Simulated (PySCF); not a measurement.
Gas-phase reaction: 2 HBO2 + O2 + 2 H2 = 2 B(OH)3

Energies from PySCF (xtb for GFN2), thermal terms from the rigid-rotor harmonic-oscillator model, ideal gas at 1 bar. † marks an energy on the PBE0/def2-TZVP geometry and frequencies; other levels use their own. MP2 and CCSD(T) freeze the core. 6-31G* has spherical d functions here. Open shells (unrestricted): O2 (multiplicity 3); the rest are closed-shell singlets. GFN2 has no spin-polarisation term. B3LYP is the form with VWN-RPA correlation. MP2 isn't extrapolated to the basis-set limit; its ΔH°(298 K) is -869.5 kJ in def2-SVP and -913.1 kJ in def2-TZVPP. CCSD(T) isn't extrapolated to the basis-set limit; its ΔH°(298 K) is -860.0 kJ in def2-SVP and -901.0 kJ in def2-TZVPP. The harmonic model lacks anharmonicity and excited electronic states, which grow with temperature; levels with a mode under 35 cm⁻¹ are left out. Internal rotation in B(OH)3 is treated as a harmonic vibration of one conformer, which makes the entropy rough.

| level | ΔE electronic, kJ | ΔH°(298 K), kJ | ΔS°(298 K), J/K | ΔG°(600 K), kJ |
|---|---|---|---|---|
| B3LYP/def2-TZVP† | -898 | -830 | -411 | -581 |
| BLYP/def2-TZVP† | -826 | -758 | -411 | -509 |
| CCSD(T)/def2-SVP† | -928 | -860 | -411 | -611 |
| CCSD(T)/def2-TZVPP† | -969 | -901 | -411 | -652 |
| GFN2-xTB | -1014 | -948 | -413 | -698 |
| HF/6-31G* | -887 | -815 | -413 | -564 |
| MP2/def2-SVP† | -937 | -870 | -411 | -620 |
| MP2/def2-TZVPP† | -981 | -913 | -411 | -664 |
| PBE/def2-TZVP† | -890 | -822 | -411 | -573 |
| PBE0/def2-SVP† | -972 | -904 | -411 | -655 |
| r2SCAN/def2-TZVP† | -929 | -861 | -411 | -612 |
ΔH° is lowest at GFN2-xTB and highest at BLYP/def2-TZVP†. No reference value is set beside these.
